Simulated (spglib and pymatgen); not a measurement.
**LaNiSnH structure problem**

Here is the system:

```xyz
16
Lattice="7.3065 0.0000 0.0000 0.0000 4.4540 0.0000 0.0000 0.0000 8.6792" Properties=species:S:1:pos:R:3 pbc="T T T"
La     3.7406     3.3405     1.6386
La     3.5659     1.1135     7.0405
La     7.2191     1.1135     5.9782
La     0.0874     3.3405     2.7010
Ni     2.0574     3.3405     5.1750
Ni     5.2491     1.1135     3.5041
Ni     1.5958     1.1135     0.8355
Ni     5.7107     3.3405     7.8437
Sn     1.1357     3.3405     8.1054
Sn     6.1709     1.1135     0.5738
Sn     2.5176     1.1135     3.7658
Sn     4.7889     3.3405     4.9134
H      6.8471     1.1135     3.6373
H      0.4594     3.3405     5.0419
H      4.1127     3.3405     7.9769
H      3.1938     1.1135     0.7023
```

Q: Reduce this cell to its standard setting and name the space group.

A: Orthorhombic, point group mmm, Pearson symbol oP16; the primitive cell holds 16 atoms. Sites, in one of the equivalent choices of origin:

Space group Pnma (No. 62); a = 7.3065 Å, b = 4.4540 Å, c = 8.6792 Å, α = 90.00°, β = 90.00°, γ = 90.00°

```csv
atom,site,symmetry,x,y,z
La,4c,.m.,0.0120,0.7500,0.3112
Ni,4c,.m.,0.2184,0.2500,0.0963
Sn,4c,.m.,0.3446,0.2500,0.4339
H,4c,.m.,0.4371,0.2500,0.0809
```

Coordinates from mp-510577 of the Materials Project (computed, not measured). (spglib and pymatgen; tolerance 0.01 Å.)
